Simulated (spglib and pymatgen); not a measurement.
## Mn(CoO3)2: one structure

```
CELL_PARAMETERS angstrom
      6.28510    -1.44009     0.00000
      6.28510     1.44009     0.00000
     -1.40192     0.00000     5.59864
ATOMIC_POSITIONS crystal
  Mn 0.50000 0.50000 0.00000
  Co 0.83195 0.83195 0.66421
  Co 0.16805 0.16805 0.33579
  O  0.34194 0.34194 0.88330
  O  0.65806 0.65806 0.11670
  O  0.01326 0.01326 0.22727
  O  0.98674 0.98674 0.77273
  O  0.67825 0.67825 0.55433
  O  0.32175 0.32175 0.44567
```

**Question.** Compute the reciprocal basis b1, b2, b3 (a_i·b_j = 2π δ_ij).

**Answer.** rows in 1/Å:
```
 0.4998  -2.1815   0.1252
 0.4998   2.1815   0.1252
 0.0000   0.0000   1.1223
```

Zone volume 2.448 Å⁻³.

**Question.** Reduce the Γ-centred 8×8×4 Monkhorst–Pack mesh by symmetry and time reversal: how many points are left?

**Answer.** 78 of 256.

The structure is the DFT-relaxed one (GGA, GGA+U or r2SCAN) of Materials Project entry mp-763057. (spglib and pymatgen; tolerance 0.01 Å.)
